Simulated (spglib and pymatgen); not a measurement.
A powder of Eu(SiPt)₂ is tetragonal.

Simulated powder pattern, Cu Kα, λ = 1.54184 Å (kinematic, ideal powder, no thermal factors, no anomalous dispersion; the 18 strongest lines at most, above 1 %, up to 2θ = 90°):

```json
[
 {"2θ (°)": "17.80", "I/Imax (%)": "24"},
 {"2θ (°)": "22.79", "I/Imax (%)": "12"},
 {"2θ (°)": "29.80", "I/Imax (%)": "8.1"},
 {"2θ (°)": "34.29", "I/Imax (%)": "13"},
 {"2θ (°)": "34.93", "I/Imax (%)": "100"},
 {"2θ (°)": "36.04", "I/Imax (%)": "18"},
 {"2θ (°)": "42.65", "I/Imax (%)": "35"},
 {"2θ (°)": "46.56", "I/Imax (%)": "8.7"},
 {"2θ (°)": "47.44", "I/Imax (%)": "13"},
 {"2θ (°)": "50.60", "I/Imax (%)": "4.4"},
 {"2θ (°)": "55.83", "I/Imax (%)": "6.4"},
 {"2θ (°)": "57.04", "I/Imax (%)": "20"},
 {"2θ (°)": "61.90", "I/Imax (%)": "12"},
 {"2θ (°)": "64.08", "I/Imax (%)": "17"},
 {"2θ (°)": "68.27", "I/Imax (%)": "3.6"},
 {"2θ (°)": "73.09", "I/Imax (%)": "24"},
 {"2θ (°)": "73.77", "I/Imax (%)": "9.5"},
 {"2θ (°)": "81.53", "I/Imax (%)": "5.5"}
]
```

Problem. What lattice and cell parameters give these lines?

Solution. Centring I, a = b = 4.2396 Å, c = 9.9676 Å, α = β = γ = 90.00°. Lines: 17.80° (002), 22.79° (101), 29.80° (110), 34.29° (103), 34.93° (112), 36.04° (004), 42.65° (200), 46.56° (202), 47.44° (114), 50.60° (105), 55.83° (213), 57.04° (204), 61.90° (220), 64.08° (116), 68.27° (215), 73.09° (312), 73.77° (224), 81.53° (314). The structure behind the pattern has space group I4/mmm (No. 139); the lines alone need not fix it.

Structure: Materials Project mp-1076931, relaxed with DFT. Analysis: spglib and pymatgen, 0.01 Å.
